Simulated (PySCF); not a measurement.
Gas-phase reaction: 3 HCHO (formaldehyde) + CH2NH + 2 C2H2 (acetylene) → 3 CH2CO (ketene) + (CH3)2NH

Method: PySCF energies plus ideal-gas RRHO corrections (1 bar). † marks an energy on the PBE0/def2-TZVP geometry and frequencies; other levels use their own. MP2 and CCSD(T) freeze the core. 6-31G* has spherical d functions here. All species are closed-shell singlets. CH2NH: computed as isolated molecules; such fragments, hydroxides, amides, oligomers or adducts are transient or little studied in the gas. MP2 isn't extrapolated to the basis-set limit; its ΔH°(298 K) is -409.8 kJ in def2-SVP and -401.8 kJ in def2-TZVPP. CCSD(T) isn't extrapolated to the basis-set limit; its ΔH°(298 K) is -376.4 kJ in def2-SVP and -374.9 kJ in def2-TZVPP. The harmonic model lacks anharmonicity and excited electronic states, which grow with temperature; levels with a mode under 35 cm⁻¹ are left out. Internal rotation in (CH3)2NH is treated as a harmonic vibration of one conformer, which makes the entropy rough.

ΔH° and ΔS° at 298 K: BLYP/def2-TZVP† -390 kJ, -288 J/K; CCSD(T)/def2-TZVPP† -375 kJ, -288 J/K; HF/6-31G* -376 kJ, -290 J/K; MP2/def2-SVP† -410 kJ, -288 J/K; MP2/def2-TZVPP† -402 kJ, -288 J/K.

**Question.** With the heat capacities included, give log10 K (1 bar) at 600, 1200, 1400, 1800, 2500 K from BLYP/def2-TZVP†, CCSD(T)/def2-TZVPP†, HF/6-31G*, MP2/def2-SVP†, MP2/def2-TZVPP†.

**Answer.** 
```json
[
 {"T (K)": "600", "BLYP/def2-TZVP†": "18.9", "CCSD(T)/def2-TZVPP†": "17.6", "HF/6-31G*": "17.5", "MP2/def2-SVP†": "20.6", "MP2/def2-TZVPP†": "19.9"},
 {"T (K)": "1200", "BLYP/def2-TZVP†": "2.1", "CCSD(T)/def2-TZVPP†": "1.5", "HF/6-31G*": "1.3", "MP2/def2-SVP†": "3.0", "MP2/def2-TZVPP†": "2.7"},
 {"T (K)": "1400", "BLYP/def2-TZVP†": "-0.2", "CCSD(T)/def2-TZVPP†": "-0.8", "HF/6-31G*": "-0.9", "MP2/def2-SVP†": "0.5", "MP2/def2-TZVPP†": "0.2"},
 {"T (K)": "1800", "BLYP/def2-TZVP†": "-3.3", "CCSD(T)/def2-TZVPP†": "-3.7", "HF/6-31G*": "-3.9", "MP2/def2-SVP†": "-2.7", "MP2/def2-TZVPP†": "-2.9"},
 {"T (K)": "2500", "BLYP/def2-TZVP†": "-6.2", "CCSD(T)/def2-TZVPP†": "-6.5", "HF/6-31G*": "-6.7", "MP2/def2-SVP†": "-5.8", "MP2/def2-TZVPP†": "-5.9"}
]
```
